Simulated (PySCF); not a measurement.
Gas-phase reaction: 3 HOI = 3 HI + O₃

Computed with PySCF and rigid-rotor harmonic-oscillator thermochemistry at 1 bar. † marks an energy on the PBE0/def2-TZVP geometry and frequencies. MP2 freezes the core. All species are closed-shell singlets. I: scalar-relativistic def2 core potential, no spin-orbit coupling. MP2 isn't extrapolated to the basis-set limit; its ΔH°(298 K) is 268.6 kJ in def2-SVP and 360.9 kJ in def2-TZVPP. The harmonic model lacks anharmonicity and excited electronic states, which grow with temperature; levels with a mode under 35 cm⁻¹ are left out. Strong static correlation: O₃.

ΔH° and ΔS° at 298 K: HF/def2-TZVP† 488 kJ, 93 J/K; MP2/def2-SVP† 269 kJ, 93 J/K; MP2/def2-TZVPP† 361 kJ, 93 J/K; PBE0/def2-SVP† 307 kJ, 93 J/K.

Q: With the heat capacities included, give log10 K (1 bar) at 600, 800, 1200, 1400, 1800 K from HF/def2-TZVP†, MP2/def2-SVP†, MP2/def2-TZVPP†, PBE0/def2-SVP†.

A: 
| T (K) | HF/def2-TZVP† | MP2/def2-SVP† | MP2/def2-TZVPP† | PBE0/def2-SVP† |
|---|---|---|---|---|
| 600 | -37.5 | -18.5 | -26.5 | -21.8 |
| 800 | -26.9 | -12.6 | -18.6 | -15.1 |
| 1200 | -16.2 | -6.7 | -10.7 | -8.3 |
| 1400 | -13.2 | -5.0 | -8.4 | -6.4 |
| 1800 | -9.1 | -2.7 | -5.4 | -3.8 |
